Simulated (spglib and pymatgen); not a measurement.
Space group P-1 (No. 2); a = 6.250 Å, b = 6.259 Å, c = 6.367 Å, α = 99.64°, β = 99.07°, γ = 99.47°

| atom | site | symmetry | x | y | z |
|---|---|---|---|---|---|
| Lu | 2i | 1 | 0.6085 | 0.3021 | 0.1355 |
| Lu | 2i | 1 | 0.3095 | 0.1366 | 0.6097 |
| Zr | 1a | -1 | 0.0000 | 0.0000 | 0.0000 |
| Zr | 2i | 1 | 0.1477 | 0.6060 | 0.3225 |
| O | 2i | 1 | 0.9604 | 0.3236 | 0.1022 |
| O | 2i | 1 | 0.3172 | 0.0737 | 0.9397 |
| O | 2i | 1 | 0.0831 | 0.9246 | 0.3137 |
| O | 2i | 1 | 0.5840 | 0.1853 | 0.4311 |
| O | 2i | 1 | 0.1745 | 0.4268 | 0.5736 |
| O | 2i | 1 | 0.4162 | 0.5786 | 0.1782 |

### Question
List the spots of the zero-order Laue zone for the beam along [010].

### Answer
one of each Friedel pair, out to 0.63 1/Å (kinematic intensities, thin crystal, no double diffraction; above 0.5 % of the strongest):

```
hkl     g (1/Å)  d (Å)  I (%)
------  -------  -----  -----
100       0.165  6.053    0.5
1 0 -1    0.208  4.799    4.5
101       0.253  3.958    3.4
2 0 -1    0.339  2.947    100
201       0.395  2.532    3.2
2 0 -2    0.417  2.399    1.3
1 0 -3    0.483  2.069    0.6
003       0.487  2.054    2.7
3 0 -1    0.491  2.035    5.1
300       0.496  2.018    8.2
202       0.505  1.979    2.7
2 0 -3    0.534  1.873    1.5
3 0 -2    0.538  1.858    1.1
103       0.543  1.841     60
301       0.550  1.818    2.4
3 0 -3    0.625  1.600    2.1
```

Structure: Materials Project mp-1222825, relaxed with DFT. Worked out with spglib and pymatgen to 0.01 Å.
